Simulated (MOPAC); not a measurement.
MOPAC input (MNDO):

```
MNDO 1SCF CHARGE=1 GEO-OK AUX(PRECISION=9) THREADS=1
BeF

Be   -0.00000000 1   -0.00000000 1   -0.95051621 1
F     0.00000000 1    0.00000000 1    0.42245165 1
```

From the last part of the output:

```
                                                       MOPAC v23.2.5 Linux

          FINAL HEAT OF FORMATION =        150.70721 KCAL/MOL =     630.55897 KJ/MOL

          COSMO AREA              =         67.17 SQUARE ANGSTROMS
          COSMO VOLUME            =         50.55 CUBIC ANGSTROMS

          IONIZATION POTENTIAL    =         21.838536 EV
          HOMO LUMO ENERGIES (EV) =        -21.839 -8.650
          NO. OF FILLED LEVELS    =          4
          MOLECULAR WEIGHT        =         28.0106         POINT GROUP:  C*v

          MOLECULAR DIMENSIONS (Angstroms)

            Atom       Atom       Distance
            F     2   Be     1     1.37297
            F     2   Be     1     0.00000
           Be     1    F     2     0.00000

          SCF CALCULATIONS        =          1

   ATOM   CHEMICAL          X               Y               Z
  NUMBER   SYMBOL      (ANGSTROMS)     (ANGSTROMS)     (ANGSTROMS)

     1      Be         -0.00000000  *  -0.00000000  *  -0.95051621  *
     2       F          0.00000000  *   0.00000000  *   0.42245165  *

                             CARTESIAN COORDINATES

   1   Be       -0.000000000    -0.000000000    -0.950516210
   2    F        0.000000000     0.000000000     0.422451650

           Empirical Formula: Be F  =     2 atoms

      MOLECULAR POINT GROUP   :   C*v

                  EIGENVALUES
 -51.20793 -22.06730 -21.83854 -21.83854  -8.64966  -3.69527  -3.69527   0.97783

              NET ATOMIC CHARGES AND DIPOLE CONTRIBUTIONS

  ATOM NO.   TYPE          CHARGE      No. of ELECS.   s-Pop       p-Pop
    1         Be           1.256731        0.7433     0.22357     0.51970
    2          F          -0.256731        7.2567     1.76700     5.48973
 DIPOLE           X         Y         Z       TOTAL
 POINT-CHG.     0.000     0.000    -6.166     6.166
 HYBRID        -0.000     0.000    -1.934     1.934
 SUM           -0.000     0.000    -8.100     8.100

          ATOMIC ORBITAL ELECTRON POPULATIONS

     Atom    s        px        py        pz
    1 Be   0.22357   0.15810   0.15810   0.20349
    2  F   1.76700   1.84190   1.84190   1.80594

 **********************
 *                    *
 * JOB ENDED NORMALLY *
 *                    *
 **********************

 == MOPAC DONE ==
```

The dipole moment of an ion depends on the origin.
